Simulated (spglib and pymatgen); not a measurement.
```cif
data_H2Cl2Eu2
_chemical_formula_sum 'Eu2 H2 Cl2'
_space_group_name_H-M_alt 'P4/nmm :1'
_space_group_IT_number 129
_space_group_name_Hall 'P 4ab 2ab -1ab'
_cell_length_a 4.01898
_cell_length_b 4.01898
_cell_length_c 6.92999
_cell_angle_alpha 90.000
_cell_angle_beta 90.000
_cell_angle_gamma 90.000
loop_
_space_group_symop_operation_xyz
  'x, y, z'
  '-y+1/2, x+1/2, z'
  '-x, -y, z'
  'y+1/2, -x+1/2, z'
  'x+1/2, -y+1/2, -z'
  '-y, -x, -z'
  '-x+1/2, y+1/2, -z'
  'y, x, -z'
  '-x+1/2, -y+1/2, -z'
  'y, -x, -z'
  'x+1/2, y+1/2, -z'
  '-y, x, -z'
  '-x, y, z'
  'y+1/2, x+1/2, z'
  'x, -y, z'
  '-y+1/2, -x+1/2, z'
loop_
_atom_site_label
_atom_site_type_symbol
_atom_site_symmetry_multiplicity
_atom_site_Wyckoff_symbol
_atom_site_fract_x
_atom_site_fract_y
_atom_site_fract_z
_atom_site_occupancy
Eu1 Eu 2 c 0.50000 0.00000 0.20146 1
H1 H 2 a 0.00000 0.00000 0.00000 1
Cl1 Cl 2 c 0.00000 0.50000 0.35055 1
```

Task: List the strongest reflections for Cu Kα radiation (λ = 1.54184 Å).

Result: Simulated powder pattern, Cu Kα, λ = 1.54184 Å (kinematic, ideal powder, no thermal factors, no anomalous dispersion; the 30 strongest lines at most, above 1 %, up to 2θ = 90°):

```json
[
 {"2θ (°)": "12.77", "d (Å)": "6.930", "I/Imax (%)": "5.5", "hkl": "(001)"},
 {"2θ (°)": "25.62", "d (Å)": "3.477", "I/Imax (%)": "100", "hkl": "(101)"},
 {"2θ (°)": "25.71", "d (Å)": "3.465", "I/Imax (%)": "34", "hkl": "(002)"},
 {"2θ (°)": "31.48", "d (Å)": "2.842", "I/Imax (%)": "79", "hkl": "(110)"},
 {"2θ (°)": "34.17", "d (Å)": "2.624", "I/Imax (%)": "54", "hkl": "(102)"},
 {"2θ (°)": "38.99", "d (Å)": "2.310", "I/Imax (%)": "4.8", "hkl": "(003)"},
 {"2θ (°)": "41.08", "d (Å)": "2.197", "I/Imax (%)": "41", "hkl": "(112)"},
 {"2θ (°)": "45.12", "d (Å)": "2.009", "I/Imax (%)": "30", "hkl": "(200)"},
 {"2θ (°)": "45.28", "d (Å)": "2.003", "I/Imax (%)": "18", "hkl": "(103)"},
 {"2θ (°)": "50.94", "d (Å)": "1.793", "I/Imax (%)": "9.7", "hkl": "(113)"},
 {"2θ (°)": "52.61", "d (Å)": "1.740", "I/Imax (%)": "30", "hkl": "(211)"},
 {"2θ (°)": "52.65", "d (Å)": "1.738", "I/Imax (%)": "19", "hkl": "(202)"},
 {"2θ (°)": "57.79", "d (Å)": "1.595", "I/Imax (%)": "22", "hkl": "(212)"},
 {"2θ (°)": "57.97", "d (Å)": "1.591", "I/Imax (%)": "21", "hkl": "(104)"},
 {"2θ (°)": "61.13", "d (Å)": "1.516", "I/Imax (%)": "5.4", "hkl": "(203)"},
 {"2θ (°)": "65.71", "d (Å)": "1.421", "I/Imax (%)": "9.3", "hkl": "(220)"},
 {"2θ (°)": "65.84", "d (Å)": "1.419", "I/Imax (%)": "11", "hkl": "(213)"},
 {"2θ (°)": "67.59", "d (Å)": "1.386", "I/Imax (%)": "2.9", "hkl": "(005)"},
 {"2θ (°)": "71.76", "d (Å)": "1.315", "I/Imax (%)": "6.0", "hkl": "(301)"},
 {"2θ (°)": "71.80", "d (Å)": "1.315", "I/Imax (%)": "7.5", "hkl": "(222)"},
 {"2θ (°)": "74.69", "d (Å)": "1.271", "I/Imax (%)": "13", "hkl": "(310)"},
 {"2θ (°)": "76.19", "d (Å)": "1.250", "I/Imax (%)": "4.9", "hkl": "(302)"},
 {"2θ (°)": "76.35", "d (Å)": "1.247", "I/Imax (%)": "18", "hkl": "(214)"},
 {"2θ (°)": "76.46", "d (Å)": "1.246", "I/Imax (%)": "8.1", "hkl": "(115)"},
 {"2θ (°)": "80.50", "d (Å)": "1.193", "I/Imax (%)": "11", "hkl": "(312)"},
 {"2θ (°)": "83.40", "d (Å)": "1.159", "I/Imax (%)": "3.0", "hkl": "(303)"},
 {"2θ (°)": "85.02", "d (Å)": "1.141", "I/Imax (%)": "6.4", "hkl": "(205)"},
 {"2θ (°)": "87.63", "d (Å)": "1.114", "I/Imax (%)": "4.3", "hkl": "(313)"},
 {"2θ (°)": "87.97", "d (Å)": "1.110", "I/Imax (%)": "4.2", "hkl": "(106)"},
 {"2θ (°)": "88.94", "d (Å)": "1.101", "I/Imax (%)": "7.2", "hkl": "(321)"}
]
```

Structure: Materials Project mp-1070860, relaxed with DFT. Analysis: spglib and pymatgen, 0.01 Å.
